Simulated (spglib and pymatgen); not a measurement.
Space group R-3m, hexagonal axes (No. 166); a = b = 5.8780 Å, c = 15.0708 Å, α = β = 90.00°, γ = 120.00°

```tsv
atom	site	symmetry	x	y	z
Co	6c	3m	0.0000	0.0000	0.3634
Co	9d	.2/m	0.5000	0.5000	0.5000
Sb	3a	-3m	0.0000	0.0000	0.0000
O	18h	.m	0.1557	0.3114	0.0805
O	6c	3m	0.0000	0.0000	0.2373
```

### Question
List all atoms of the conventional cell.

### Answer
42 atoms, in fractional coordinates:

```
atom       x       y       z
----  ------  ------  ------
Co    0.0000  0.0000  0.3634
Co    0.0000  0.0000  0.6366
Co    0.3333  0.6667  0.0301
Co    0.3333  0.6667  0.3033
Co    0.6667  0.3333  0.6967
Co    0.6667  0.3333  0.9699
Co    0.0000  0.5000  0.5000
Co    0.1667  0.3333  0.8333
Co    0.1667  0.8333  0.8333
Co    0.3333  0.1667  0.1667
Co    0.5000  0.0000  0.5000
Co    0.5000  0.5000  0.5000
Co    0.6667  0.8333  0.8333
Co    0.8333  0.1667  0.1667
Co    0.8333  0.6667  0.1667
Sb    0.0000  0.0000  0.0000
Sb    0.3333  0.6667  0.6667
Sb    0.6667  0.3333  0.3333
O     0.0219  0.5110  0.7472
O     0.1557  0.3114  0.0805
O     0.1557  0.8443  0.0805
O     0.1776  0.3553  0.5862
O     0.1776  0.8224  0.5862
O     0.3114  0.1557  0.9195
O     0.3553  0.1776  0.4138
O     0.4890  0.5110  0.7472
O     0.4890  0.9781  0.7472
O     0.5110  0.0219  0.2528
O     0.5110  0.4890  0.2528
O     0.6447  0.8224  0.5862
O     0.6886  0.8443  0.0805
O     0.8224  0.1776  0.4138
O     0.8224  0.6447  0.4138
O     0.8443  0.1557  0.9195
O     0.8443  0.6886  0.9195
O     0.9781  0.4890  0.2528
O     0.0000  0.0000  0.2373
O     0.0000  0.0000  0.7627
O     0.3333  0.6667  0.4294
O     0.3333  0.6667  0.9040
O     0.6667  0.3333  0.0960
O     0.6667  0.3333  0.5706
```

Coordinates from mp-33332 of the Materials Project (computed, not measured). (spglib and pymatgen; tolerance 0.01 Å.)
